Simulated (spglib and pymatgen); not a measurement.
Space group P6₃ (No. 173); a = b = 9.9814 Å, c = 6.4492 Å, α = β = 90.00°, γ = 120.00°

| atom | site | symmetry | x | y | z |
|---|---|---|---|---|---|
| Dy | 6c | 1 | 0.1583 | 0.3728 | 0.1774 |
| Ga | 2b | 3.. | 0.6667 | 0.3333 | 0.1017 |
| Co | 2a | 3.. | 0.0000 | 0.0000 | 0.0088 |
| Se | 6c | 1 | 0.0812 | 0.5622 | 0.4453 |
| Se | 2b | 3.. | 0.6667 | 0.3333 | 0.4735 |
| Se | 6c | 1 | 0.2282 | 0.1286 | 0.2649 |

**Question.** List all atoms of the conventional cell.

**Answer.** 24 atoms, in fractional coordinates:

| atom | x | y | z |
|---|---|---|---|
| Dy | 0.1583 | 0.3728 | 0.1774 |
| Dy | 0.2145 | 0.8417 | 0.1774 |
| Dy | 0.3728 | 0.2145 | 0.6774 |
| Dy | 0.6272 | 0.7855 | 0.1774 |
| Dy | 0.7855 | 0.1583 | 0.6774 |
| Dy | 0.8417 | 0.6272 | 0.6774 |
| Ga | 0.3333 | 0.6667 | 0.6017 |
| Ga | 0.6667 | 0.3333 | 0.1017 |
| Co | 0.0000 | 0.0000 | 0.0088 |
| Co | 0.0000 | 0.0000 | 0.5088 |
| Se | 0.0812 | 0.5622 | 0.4453 |
| Se | 0.4378 | 0.5190 | 0.4453 |
| Se | 0.4810 | 0.9188 | 0.4453 |
| Se | 0.5190 | 0.0812 | 0.9453 |
| Se | 0.5622 | 0.4810 | 0.9453 |
| Se | 0.9188 | 0.4378 | 0.9453 |
| Se | 0.3333 | 0.6667 | 0.9735 |
| Se | 0.6667 | 0.3333 | 0.4735 |
| Se | 0.0996 | 0.2282 | 0.7649 |
| Se | 0.1286 | 0.9004 | 0.7649 |
| Se | 0.2282 | 0.1286 | 0.2649 |
| Se | 0.7718 | 0.8714 | 0.7649 |
| Se | 0.8714 | 0.0996 | 0.2649 |
| Se | 0.9004 | 0.7718 | 0.2649 |

Structure: Materials Project mp-1191417, relaxed with DFT. Worked out with spglib and pymatgen to 0.01 Å.
